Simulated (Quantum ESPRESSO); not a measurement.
```xyz
10
Lattice="0.0000 4.1574 4.1574 4.1574 0.0000 4.1574 4.1574 4.1574 0.0000" Properties=species:S:1:pos:R:3 pbc="T T T"
Ba     2.0787     2.0787     2.0787
Ba     6.2361     6.2361     6.2361
Sc     4.1574     4.1574     4.1574
Ta     0.0000     0.0000     0.0000
O      2.0169     4.1574     4.1574
O      6.2979     4.1574     4.1574
O      4.1574     2.0169     4.1574
O      4.1574     6.2979     4.1574
O      4.1574     4.1574     2.0169
O      4.1574     4.1574     6.2979
```
The cell comes from the Materials Project (a computed structure). It is Ba2ScTaO6 in Fm-3m; whether this form has been observed was not checked. Stability against distortions was not tested. The run has no spin polarisation.

A lattice sum over point charges, one formal value an element (Ba +2, Sc +3, Ta +5, O -2), with no Sternheimer factor, costs far less than a self-consistent run. Taken along the main axis of each site's self-consistent tensor, it gives:

```csv
site,"V along that axis, point charges (a.u.)"
"O (atoms 5, 6, 7, 8, 9, 10)",0.184
```

Task: How do the values of a PBE PAW density (pw.x of a modified build of Quantum ESPRESSO, JTH datasets) with the all-electron reconstruction of Petrilli and co-workers compare?

Result: 
```json
[
 {"site": "O", "Vzz, PAW (a.u.)": "0.059", "PAW over point charges": "0.3"}
]
```
  Cores are frozen. Against all-electron runs on small test molecules, this scheme's |Vzz| missed by −2 to +6 % on O.
